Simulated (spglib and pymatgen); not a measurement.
## BaB6 structure problem

```
CELL_PARAMETERS angstrom
      4.27641     0.00000     0.00000
      0.00000     4.27641     0.00000
      0.00000     0.00000     4.27641
ATOMIC_POSITIONS crystal
  Ba 0.00000 0.00000 0.00000
  B  0.20566 0.50000 0.50000
  B  0.79434 0.50000 0.50000
  B  0.50000 0.20566 0.50000
  B  0.50000 0.79434 0.50000
  B  0.50000 0.50000 0.20566
  B  0.50000 0.50000 0.79434
```

### Question
Compute the reciprocal basis b1, b2, b3 (a_i·b_j = 2π δ_ij).

### Answer
rows in 1/Å:
```
1.4693  0.0000  0.0000
0.0000  1.4693  0.0000
0.0000  0.0000  1.4693
```

Zone volume 3.172 Å⁻³.

### Question
Reduce the Γ-centred 5×5×5 Monkhorst–Pack mesh by symmetry and time reversal: how many points are left?

### Answer
10 of 125.

### Question
Which high-symmetry points and path would a band plot use?

### Answer
One answer among several that fit: the path of Hinuma et al. (seekpath, lattice type cP2): Γ–X, X–M, M–Γ, Γ–R, R–X, R–M.

```csv
point,k1,k2,k3
Γ,0.0000,0.0000,0.0000
X,0.0000,0.5000,0.0000
M,0.5000,0.5000,0.0000
R,0.5000,0.5000,0.5000
```

Coordinates from mp-954 of the Materials Project (computed, not measured). (spglib and pymatgen; tolerance 0.01 Å.)
